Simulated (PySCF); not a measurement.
Gas-phase reaction: 2 InCl₂ + 2 H₂ ⇌ 2 InH₂Cl + Cl₂

Method: PySCF energies plus ideal-gas RRHO corrections (1 bar). † marks an energy on the PBE0/def2-TZVP geometry and frequencies. MP2 freezes the core. Open shells (unrestricted): InCl₂ (multiplicity 2); the rest are closed-shell singlets. In: scalar-relativistic def2 core potential, no spin-orbit coupling. InCl₂, InH₂Cl: computed as isolated molecules; such fragments, hydroxides, amides, oligomers or adducts are transient or little studied in the gas. MP2 isn't extrapolated to the basis-set limit.

r2SCAN/def2-TZVP† gives ΔH°(298 K) = 276 kJ.

Question: What do M06-2X/def2-TZVP†, PBE0/def2-SVP†, MP2/def2-TZVPP† give?

Answer: M06-2X/def2-TZVP†: 300 kJ; PBE0/def2-SVP†: 267 kJ; MP2/def2-TZVPP†: 266 kJ. For scale, ΔH°(298 K) is 276 kJ at this level, 234 kJ at ωB97M-V/def2-TZVP†, and runs from 198 to 316 kJ over the 18 levels computed.
